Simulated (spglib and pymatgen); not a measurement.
# LiFe2F6: one structure

The cell below is in an arbitrary setting: basis, origin, orientation and order of atoms are not standard.

```cif
data_F12Fe4Li2
_chemical_formula_sum 'F12 Fe4 Li2'
_space_group_name_H-M_alt 'P 1'
_space_group_IT_number 1
_cell_length_a 4.65140
_cell_length_b 11.20184
_cell_length_c 9.06699
_cell_angle_alpha 35.961
_cell_angle_beta 90.000
_cell_angle_gamma 65.466
loop_
_space_group_symop_operation_xyz
  'x, y, z'
loop_
_atom_site_label
_atom_site_type_symbol
_atom_site_fract_x
_atom_site_fract_y
_atom_site_fract_z
_atom_site_occupancy
F1 F 0.87905 0.14682 0.11152 1
F2 F 0.70473 0.73398 0.52436 1
F3 F 0.29189 0.64207 0.78464 1
F4 F 0.69523 0.73873 0.18798 1
F5 F 0.29189 0.64682 0.11152 1
F6 F 0.29189 0.64207 0.44790 1
F7 F 0.88855 0.14207 0.78464 1
F8 F 0.29189 0.23873 0.85124 1
F9 F 0.29189 0.23873 0.18798 1
F10 F 0.88855 0.14207 0.44790 1
F11 F 0.69523 0.73873 0.85124 1
F12 F 0.29189 0.23398 0.52436 1
Fe1 Fe 0.29189 0.94040 0.15621 1
Fe2 Fe 0.29189 0.94040 0.47967 1
Fe3 Fe 0.29189 0.44040 0.47967 1
Fe4 Fe 0.29189 0.44040 0.15621 1
Li1 Li 0.29189 0.94040 0.81794 1
Li2 Li 0.29189 0.44040 0.81794 1
```

Problem. What is the symmetry of this crystal? Give space group, standard cell and sites.

Solution. Tetragonal, point group 4/mmm, Pearson symbol tP18; the primitive cell holds 18 atoms. Sites, in one of the equivalent choices of origin:

Space group P4₂/mnm (No. 136); a = b = 4.6514 Å, c = 9.0670 Å, α = β = γ = 90.00°

| atom | site | symmetry | x | y | z |
|---|---|---|---|---|---|
| Li | 2b | m.mm | 0.0000 | 0.0000 | 0.5000 |
| Fe | 4e | 2.mm | 0.0000 | 0.0000 | 0.1617 |
| F | 4g | m.2m | 0.2936 | 0.2936 | 0.5000 |
| F | 8j | ..m | 0.2983 | 0.2983 | 0.1684 |

The structure is the DFT-relaxed one (GGA, GGA+U or r2SCAN) of Materials Project entry mp-541669. Analysis: spglib and pymatgen, 0.01 Å.
